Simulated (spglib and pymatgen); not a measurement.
```cif
data_Cl48Cs12Re12
_chemical_formula_sum 'Cs12 Re12 Cl48'
_space_group_name_H-M_alt 'Ama2'
_space_group_IT_number 40
_space_group_name_Hall 'A 2 -2a'
_cell_length_a 10.80266
_cell_length_b 14.27753
_cell_length_c 14.14096
_cell_angle_alpha 90.000
_cell_angle_beta 90.000
_cell_angle_gamma 90.000
loop_
_atom_site_label
_atom_site_type_symbol
_atom_site_symmetry_multiplicity
_atom_site_Wyckoff_symbol
_atom_site_fract_x
_atom_site_fract_y
_atom_site_fract_z
_atom_site_occupancy
Cs1 Cs 4 b 0.25000 0.32050 0.12330 1
Cs2 Cs 4 b 0.25000 0.09100 0.39190 1
Cs3 Cs 4 a 0.00000 0.00000 0.00140 1
Re1 Re 8 c 0.63660 0.21790 0.23070 1
Re2 Re 4 b 0.25000 0.14140 0.77820 1
Cl1 Cl 8 c 0.59980 0.15060 0.37870 1
Cl2 Cl 4 b 0.25000 0.06150 0.63520 1
Cl3 Cl 8 c 0.10070 0.24610 0.57310 1
Cl4 Cl 8 c 0.07270 0.13450 0.20030 1
Cl5 Cl 8 c 0.02570 0.14220 0.77860 1
Cl6 Cl 4 b 0.25000 0.16230 0.94130 1
Cl7 Cl 4 b 0.75000 0.07870 0.18410 1
Cl8 Cl 4 b 0.25000 0.46890 0.33770 1
```

Problem. Decompose the zone-centre vibrations into irreducible representations and say which are IR or Raman active.

Solution. Point group mm2, 36 atoms in the primitive cell, 108 modes. Γ = 30A1 + 23A2 + 24B1 + 31B2. Acoustic: A1 + B1 + B2. IR active: 29A1 + 23B1 + 30B2. Raman active: 29A1 + 23A2 + 23B1 + 30B2. Silent: none. (Labels as in phonopy's character tables, standard setting.)

The structure is the DFT-relaxed one (GGA, GGA+U or r2SCAN) of Materials Project entry mp-567702. By spglib and pymatgen, symprec 0.01 Å.
